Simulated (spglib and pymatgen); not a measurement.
Space group P2₁/c (No. 14); a = 8.9367 Å, b = 12.4753 Å, c = 8.9019 Å, α = γ = 90.00°, β = 110.31°

| atom | site | symmetry | x | y | z |
|---|---|---|---|---|---|
| K | 4e | 1 | 0.1844 | 0.6733 | 0.0897 |
| K | 4e | 1 | 0.3732 | 0.3715 | 0.3427 |
| Sb | 4e | 1 | 0.1845 | 0.0063 | 0.2003 |
| Cl | 4e | 1 | 0.6108 | 0.3852 | 0.1426 |
| Cl | 4e | 1 | 0.1694 | 0.0751 | 0.4637 |
| Cl | 4e | 1 | 0.7568 | 0.0943 | 0.0496 |
| Cl | 4e | 1 | 0.0088 | 0.3470 | 0.2974 |
| Cl | 4e | 1 | 0.4170 | 0.1391 | 0.2110 |

Q: Generate every atomic position in the conventional cell.

A: 32 atoms, in fractional coordinates:

```csv
atom,x,y,z
K,0.1844,0.6733,0.0897
K,0.1844,0.8267,0.5897
K,0.8156,0.1733,0.4103
K,0.8156,0.3267,0.9103
K,0.3732,0.1285,0.8427
K,0.3732,0.3715,0.3427
K,0.6268,0.6285,0.6573
K,0.6268,0.8715,0.1573
Sb,0.1845,0.0063,0.2003
Sb,0.1845,0.4937,0.7003
Sb,0.8155,0.5063,0.2997
Sb,0.8155,0.9937,0.7997
Cl,0.3892,0.6148,0.8574
Cl,0.3892,0.8852,0.3574
Cl,0.6108,0.1148,0.6426
Cl,0.6108,0.3852,0.1426
Cl,0.1694,0.0751,0.4637
Cl,0.1694,0.4249,0.9637
Cl,0.8306,0.5751,0.0363
Cl,0.8306,0.9249,0.5363
Cl,0.2432,0.5943,0.4504
Cl,0.2432,0.9057,0.9504
Cl,0.7568,0.0943,0.0496
Cl,0.7568,0.4057,0.5496
Cl,0.0088,0.1530,0.7974
Cl,0.0088,0.3470,0.2974
Cl,0.9912,0.6530,0.7026
Cl,0.9912,0.8470,0.2026
Cl,0.4170,0.1391,0.2110
Cl,0.4170,0.3609,0.7110
Cl,0.5830,0.6391,0.2890
Cl,0.5830,0.8609,0.7890
```

Coordinates from mp-27241 of the Materials Project (computed, not measured). By spglib and pymatgen, symprec 0.01 Å.
